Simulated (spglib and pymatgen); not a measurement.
**Ta$_{6}$V$_{3}$Ni$_{3}$C$_{2}$: a form to analyse**

Space group Imm2 (No. 44); a = 8.131 Å, b = 8.157 Å, c = 11.536 Å, α = β = γ = 90.00°

```json
[
 {"atom": "Ta", "site": "2a", "symmetry": "mm2", "x": "0.0000", "y": "0.0000", "z": "0.0677"},
 {"atom": "Ta", "site": "2a", "symmetry": "mm2", "x": "0.0000", "y": "0.0000", "z": "0.6888"},
 {"atom": "Ta", "site": "8e", "symmetry": "1", "x": "0.3098", "y": "0.3112", "z": "0.3739"},
 {"atom": "Ta", "site": "2b", "symmetry": "mm2", "x": "0.5000", "y": "0.0000", "z": "0.4393"},
 {"atom": "Ta", "site": "2b", "symmetry": "mm2", "x": "0.0000", "y": "0.5000", "z": "0.3155"},
 {"atom": "Ta", "site": "8e", "symmetry": "1", "x": "0.1894", "y": "0.3112", "z": "0.1241"},
 {"atom": "V", "site": "4d", "symmetry": "m..", "x": "0.0000", "y": "0.2492", "z": "0.5057"},
 {"atom": "V", "site": "4c", "symmetry": ".m.", "x": "0.2584", "y": "0.0000", "z": "0.2497"},
 {"atom": "V", "site": "4d", "symmetry": "m..", "x": "0.0000", "y": "0.1618", "z": "0.2943"},
 {"atom": "Ni", "site": "4c", "symmetry": ".m.", "x": "0.1552", "y": "0.0000", "z": "0.4540"},
 {"atom": "Ni", "site": "4d", "symmetry": "m..", "x": "0.5000", "y": "0.1567", "z": "0.2023"},
 {"atom": "Ni", "site": "4c", "symmetry": ".m.", "x": "0.3405", "y": "0.0000", "z": "0.0448"},
 {"atom": "C", "site": "4d", "symmetry": "m..", "x": "0.5000", "y": "0.2491", "z": "0.4993"},
 {"atom": "C", "site": "4c", "symmetry": ".m.", "x": "0.2496", "y": "0.5000", "z": "0.2484"}
]
```

### Question
Compute the powder pattern for Cu Kα radiation (λ = 1.54184 Å).

### Answer
Simulated powder pattern, Cu Kα, λ = 1.54184 Å (kinematic, ideal powder, no thermal factors, no anomalous dispersion; the 30 strongest lines at most, above 1 %, up to 2θ = 90°):

```
2θ (°)  d (Å)  I/Imax (%)          hkl
------  -----  ----------  -----------
13.29   6.660          22        (011)
13.32   6.646          19        (101)
31.01   2.884          19        (004)
31.06   2.879          38        (220)
33.87   2.647          13        (031)
33.88   2.646          24        (123)
33.92   2.643          26        (213)
33.98   2.638          11        (301)
38.22   2.355          25        (024)
38.23   2.354          47        (132)
38.26   2.352          24        (204)
38.32   2.349          49        (312)
40.64   2.220          75  (033)+(015)
40.65   2.220          25        (105)
40.68   2.218          51        (231)
40.73   2.215         100  (321)+(303)
44.42   2.039         8.6        (040)
44.46   2.038          33        (224)
57.04   1.615          12        (235)
57.08   1.614          14  (325)+(341)
66.35   1.409          11        (253)
66.51   1.406          11        (523)
69.09   1.360          22  (028)+(060)
69.12   1.359          13        (208)
69.15   1.358          61  (336)+(352)
69.27   1.356          26        (532)
70.72   1.332          11        (055)
70.90   1.329          11        (505)
83.41   1.159          16  (363)+(309)
83.59   1.157          13  (633)+(615)
```

The structure is the DFT-relaxed one (GGA, GGA+U or r2SCAN) of Materials Project entry mp-1218112. (spglib and pymatgen; tolerance 0.01 Å.)
